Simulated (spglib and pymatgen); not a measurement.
InNi$_{3}$N: cubic, a = 3.8399 Å, b = 3.8399 Å, c = 3.8399 Å, α = 90.00°, β = 90.00°, γ = 90.00°.

Task: Compute d for (332) and (3 1 -1) and their interplanar angle.

Result: d(332) = 0.819 Å, d(3 1 -1) = 1.158 Å, angle between normals 50.0°; both lie in the zone [-5 9 -6].

Task: Give the spacings of the planes (013) and (001) and the angle between them.

Result: d(013) = 1.214 Å, d(001) = 3.840 Å, angle between normals 18.4°; both lie in the zone [100].

Task: Compute d for (-1 3 -2) and (322) and their interplanar angle.

Result: d(-1 3 -2) = 1.026 Å, d(322) = 0.931 Å, angle between normals 93.7°; both lie in the zone [10 -4 -11].

Structure: Materials Project mp-1070713, relaxed with DFT. Analysis: spglib and pymatgen, 0.01 Å.
